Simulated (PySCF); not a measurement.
C2HO2, doublet, geometry from GFN2-xTB. Base run: PySCF with CCSD(T)/def2-SVP.

The PySCF input:
```python
from pyscf import gto, scf, cc

mol = gto.Mole()
mol.atom = '''
    C     0.30015245    0.57654307   -0.00320973
    C    -0.04616333   -0.74099440    0.01074143
    O     0.81661887    1.61515168   -0.00946412
    O    -1.12307586   -1.33031135   -0.00098104
    H     0.92772123   -1.29201474    0.03837103
'''
mol.basis = 'def2-svp'
mol.spin = 1
mol.verbose = 4
mol.max_memory = 1800
mol.build()

mf = scf.UHF(mol)
mf.kernel()

mycc = cc.CCSD(mf, frozen=4)
mycc.kernel()
et = mycc.ccsd_t()
print('E(CCSD(T)) = %.10f' % (mycc.e_tot + et))
```

Variants of this job, named by their change:

| change | ΔE vs base (kcal/mol) | MP2 correlation (Eh) | CC correlation without the perturbative part (Eh) | basis functions | core-seconds (rough) |
|---|---|---|---|---|---|
| base | 0.000 | -0.58134 | -0.60432 | 61 | 30 |
| method = mp2 | 28.13 | -0.58134 | - | 61 | 2 |
| method = cisd | 62.8 | - | - | 61 | 8 |
| method = ccsd | 13.71 | -0.58134 | -0.60432 | 61 | 20 |

Open shells are given as the SCF converged; they aren't shown to be the lowest states, and a large step between rows can be another state.
